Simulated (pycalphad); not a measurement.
An equivalent pycalphad script:

```python
from pycalphad import Database, equilibrium, calculate, variables as v
import numpy as np
db = Database('COST507.tdb')
comps = ['TI', 'NB', 'VA']
phases = ['BCC_A2', 'HCP_A3', 'LIQUID']
eq = equilibrium(db, comps, phases, {v.X('NB'): 0.0136, v.T: np.arange(2850, 499, -75), v.P: 101325, v.N: 1}, output=['HM', 'SM'])
```

All values are pycalphad results on the COST 507 light-alloy database (1999) (1 atm), not direct measurements. The data set is of 1999 and partly superseded. Phase fractions are per mole of atoms. Kinetics are ignored, which matters at the lower temperatures.

Results at three of the temperatures:

```
T = 2625.00 K, P = 101325 Pa, N = 1 mol of atoms
G = -193715 J/mol, H = 101747 J/mol, S = 112.56 J/(mol K)  (SER reference)
chemical potentials (J/mol): Ti -192639, Nb -271769
phase             fraction      x(Ti)      x(Nb)
LIQUID              1.0000     0.9864     0.0136
```

```
T = 1875.00 K, P = 101325 Pa, N = 1 mol of atoms
G = -115285 J/mol, H = 53462 J/mol, S = 90.00 J/(mol K)  (SER reference)
chemical potentials (J/mol): Ti -114545, Nb -168986
phase             fraction      x(Ti)      x(Nb)
BCC_A2              1.0000     0.9864     0.0136
```

```
T = 1500.00 K, P = 101325 Pa, N = 1 mol of atoms
G = -82942 J/mol, H = 40650 J/mol, S = 82.39 J/(mol K)  (SER reference)
chemical potentials (J/mol): Ti -82372, Nb -124301
phase             fraction      x(Ti)      x(Nb)
BCC_A2              1.0000     0.9864     0.0136
```

Changes of the phase set, refined by bisection:

| T (K) | phases above | phases below |
|---|---|---|
| 1943.0 | liquid | bcc + liquid |
| 1942.8 | bcc + liquid | bcc |
| 1130.0 | bcc | bcc + hcp |
| 1041.0 | bcc + hcp | hcp |
| 781.8 | hcp | bcc + hcp |

BCC_A2 is bcc.
